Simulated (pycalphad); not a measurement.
All values are pycalphad results on the COST 507 light-alloy database (1999) (1 atm), not direct measurements. These are 1990s assessments: newer ones move some temperatures and phases. Phase fractions are per mole of atoms.

Task: Give the equilibrium state of Al-3.3Zr (at.%) at 1250 K.

Result: liquid, fraction 0.888, with 0.56 Zr at.%; AL3ZR, fraction 0.112, with 25.0 Zr at.%.

Task: Give the equilibrium state of Al-3.3Zr (at.%) at 750 K.

Result: fcc, fraction 0.868, with 0.01 Zr at.%; AL3ZR, fraction 0.132, with 25.0 Zr at.%.

Database names, with the compositions (at.%) that they take in these runs: AL3ZR: Al 75 Zr 25.
